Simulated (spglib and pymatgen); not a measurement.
**Nd₂Pt₂O₇ in Fd-3m**

```cif
data_Nd16O56Pt16
_chemical_formula_sum 'Nd16 Pt16 O56'
_space_group_name_H-M_alt 'Fd-3m :1'
_space_group_IT_number 227
_space_group_name_Hall 'F 4d 2 3 -1d'
_cell_length_a 10.43217
_cell_length_b 10.43217
_cell_length_c 10.43217
_cell_angle_alpha 90.000
_cell_angle_beta 90.000
_cell_angle_gamma 90.000
loop_
_atom_site_label
_atom_site_type_symbol
_atom_site_symmetry_multiplicity
_atom_site_Wyckoff_symbol
_atom_site_fract_x
_atom_site_fract_y
_atom_site_fract_z
_atom_site_occupancy
Nd1 Nd 16 c 0.12500 0.12500 0.12500 1
Pt1 Pt 16 d 0.62500 0.62500 0.62500 1
O1 O 8 a 0.00000 0.00000 0.00000 1
O2 O 48 f 0.00000 0.00000 0.29047 1
```

Problem. What layers does a cut along (110) meet, and what is the surface unit cell?

Solution. Surface mesh 7.377 Å × 10.432 Å, angle 90.0°, area 76.95 Å². The stacking repeats (up to a lateral shift) every 3.688 Å. Layers (atoms within 0.1 Å grouped), per mesh:

| layer | height (Å) | atoms | formal charge | gap to next (Å) |
|---|---|---|---|---|
| 1 | 0.00 | O6 Nd2 Pt2 | +2 | 1.55 |
| 2 | 1.55 | O4 | -8 | 0.30 |
| 3 | 1.84 | Nd2 Pt2 | +14 | 0.30 |
| 4 | 2.14 | O4 | -8 | 1.55 |

With formal charges Nd +3, Pt +4, O -2: every repeat unit of whole layers carries a dipole, Tasker type III (polar); the ideal cut needs charge compensation.

The structure is the DFT-relaxed one (GGA, GGA+U or r2SCAN) of Materials Project entry mp-9765. By spglib and pymatgen, symprec 0.01 Å.
